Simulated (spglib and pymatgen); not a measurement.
```cif
data_As4Cr12N4
_chemical_formula_sum 'Cr12 As4 N4'
_space_group_name_H-M_alt 'I4/mcm'
_space_group_IT_number 140
_space_group_name_Hall '-I 4 2c'
_cell_length_a 5.33963
_cell_length_b 5.33963
_cell_length_c 7.91684
_cell_angle_alpha 90.000
_cell_angle_beta 90.000
_cell_angle_gamma 90.000
loop_
_atom_site_label
_atom_site_type_symbol
_atom_site_symmetry_multiplicity
_atom_site_Wyckoff_symbol
_atom_site_fract_x
_atom_site_fract_y
_atom_site_fract_z
_atom_site_occupancy
Cr1 Cr 8 h 0.31608 0.18392 0.00000 1
Cr2 Cr 4 a 0.00000 0.00000 0.25000 1
As1 As 4 b 0.00000 0.50000 0.25000 1
N1 N 4 c 0.00000 0.00000 0.00000 1
```

Problem. Do the factor-group analysis of the Γ-point phonons.

Solution. Point group 4/mmm, 10 atoms in the primitive cell, 30 modes. Γ = A1g + 2A2g + B1g + 2B2g + 3Eg + A1u + 4A2u + B1u + 6Eu. Acoustic: A2u + Eu. IR active: 3A2u + 5Eu. Raman active: A1g + B1g + 2B2g + 3Eg. Silent: 2A2g + A1u + B1u. (Labels as in phonopy's character tables, standard setting.)

The structure is the DFT-relaxed one (GGA, GGA+U or r2SCAN) of Materials Project entry mp-22209. Analysis: spglib and pymatgen, 0.01 Å.
